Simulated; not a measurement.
Calculation: frozen-core CCSD(T)/def2-TZVPP // BP86-D3(BJ)/def2-SVP.

Input for the program:
```yaml
crystal:
  periodic: [false, false, false]
  atoms:
    - { symbol: Sc, position_ang: [-0.000005, 0.000043, -0.000015] }
    - { symbol: H, position_ang: [0.055924, 1.776868, 0.376659] }
    - { symbol: H, position_ang: [1.191114, -0.718834, -1.169014] }
    - { symbol: H, position_ang: [-1.246946, -1.05793, 0.792412] }
basis:
  gaussian: { orbitals: def2-TZVPP }
correlation:
  method: ccsd_t
```

Output:

```
Functional definition: HF
658 factors; integrals over basis functions are off by at most 8.1e-4 eV
mean field evaluation 1: about -20718.9323 eV, gradient 1.5e1 eV
mean field evaluation 2: about -20718.9361 eV, gradient 1.5e1 eV
mean field evaluation 4: about -20720.1002 eV, gradient 1.8e0 eV
mean field evaluation 8: about -20720.1355 eV, gradient 1.1e-1 eV
mean field evaluation 16: about -20719.9911 eV, gradient 6.1e0 eV
mean field -20720.13565591 eV, -761.4509407423 hartree, gradient 2.1e-6 eV, S^2 0.000000; 0 other end points of the search recorded, 0 dependent functions left out
5 core orbitals not correlated
reference -20720.13565591 eV, -761.4509407423 hartree; 7, 7 occupied and 94, 94 virtual orbitals, 658 factors
second order -8.21986668 eV of doubles, -0.00000000 eV of singles
cycle   1  -8.94004395 eV  change   -7.2e-1 eV  update   7.4e-2
cycle   2  -9.19329288 eV  change   -2.5e-1 eV  update   2.3e-2
cycle   3  -9.24777791 eV  change   -5.4e-2 eV  update   1.4e-2
cycle   4  -9.24172955 eV  change    6.0e-3 eV  update   5.5e-3
cycle   5  -9.24112847 eV  change    6.0e-4 eV  update   2.0e-3
cycle   6  -9.24140387 eV  change   -2.8e-4 eV  update   5.6e-4
cycle   7  -9.24150350 eV  change   -1.0e-4 eV  update   1.5e-4
cycle   8  -9.24153355 eV  change   -3.0e-5 eV  update   4.1e-5
cycle   9  -9.24152934 eV  change    4.2e-6 eV  update   1.5e-5
perturbative correction -0.22924203 eV, -0.0084244892 hartree
Total energy: -20729.60642728 eV, -761.7989851706 hartree
```

Cost: very roughly 6 core-seconds.
